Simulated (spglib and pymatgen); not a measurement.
# Y$_{3}$Au$_{2}$ structure problem

```yaml
crystal:
  lattice:
    - [8.13835, 0.00000, 0.00000]
    - [0.00000, 8.13835, 0.00000]
    - [0.00000, 0.00000, 3.80936]
  atoms:
    - { symbol: Y, position: [0.50000, 0.50000, 0.00000] }
    - { symbol: Y, position: [0.00000, 0.00000, 0.00000] }
    - { symbol: Y, position: [0.66117, 0.16117, 0.50000] }
    - { symbol: Y, position: [0.33883, 0.83883, 0.50000] }
    - { symbol: Y, position: [0.83883, 0.66117, 0.50000] }
    - { symbol: Y, position: [0.16117, 0.33883, 0.50000] }
    - { symbol: Au, position: [0.13453, 0.63453, 0.00000] }
    - { symbol: Au, position: [0.86547, 0.36547, 0.00000] }
    - { symbol: Au, position: [0.36547, 0.13453, 0.00000] }
    - { symbol: Au, position: [0.63453, 0.86547, 0.00000] }
```

### Question
Reduce this cell to its standard setting and name the space group.

### Answer
Tetragonal, point group 4/mmm, Pearson symbol tP10; the primitive cell holds 10 atoms. Sites, in one of the equivalent choices of origin:

Space group P4/mbm (No. 127); a = 8.138 Å, b = 8.138 Å, c = 3.809 Å, α = 90.00°, β = 90.00°, γ = 90.00°

```csv
atom,site,symmetry,x,y,z
Y,2a,4/m..,0.0000,0.0000,0.0000
Y,4h,m.2m,0.1612,0.3388,0.5000
Au,4g,m.2m,0.3655,0.1345,0.0000
```

Coordinates from mp-1080493 of the Materials Project (computed, not measured). (spglib and pymatgen; tolerance 0.01 Å.)
